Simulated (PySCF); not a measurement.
Gas-phase reaction: 4 InCH₃ → 4 InH + C₄H₈ (trans-2-butene)

Method: PySCF energies plus ideal-gas RRHO corrections (1 bar). † marks an energy on the PBE0/def2-TZVP geometry and frequencies; other levels use their own. MP2 freezes the core. All species are closed-shell singlets. B3LYP is the form with VWN-RPA correlation. In: scalar-relativistic def2 core potential, no spin-orbit coupling. InCH₃, InH: computed as isolated molecules; such fragments, hydroxides, amides, oligomers or adducts are transient or little studied in the gas. MP2 isn't extrapolated to the basis-set limit; its ΔH°(298 K) is 148.5 kJ in def2-SVP and 210.5 kJ in def2-TZVPP. The harmonic model lacks anharmonicity and excited electronic states, which grow with temperature; levels with a mode under 35 cm⁻¹ are left out. Internal rotation in C₄H₈ (trans-2-butene) is treated as a harmonic vibration of one conformer, which makes the entropy rough.

| level | ΔE electronic, kJ | ΔH°(298 K), kJ | ΔS°(298 K), J/K | ΔG°(800 K), kJ |
|---|---|---|---|---|
| B3LYP/def2-TZVP† | 172 | 144 | 85 | 77 |
| BLYP/def2-TZVP† | 170 | 142 | 85 | 75 |
| MP2/def2-TZVPP† | 238 | 210 | 85 | 143 |
| PBE/def2-SVP | 163 | 135 | 83 | 69 |
| PBE0/def2-SVP† | 166 | 138 | 85 | 70 |
| ωB97M-V/def2-TZVP† | 186 | 159 | 85 | 91 |
ΔH° is lowest at PBE/def2-SVP and highest at MP2/def2-TZVPP†. No reference value is set beside these.
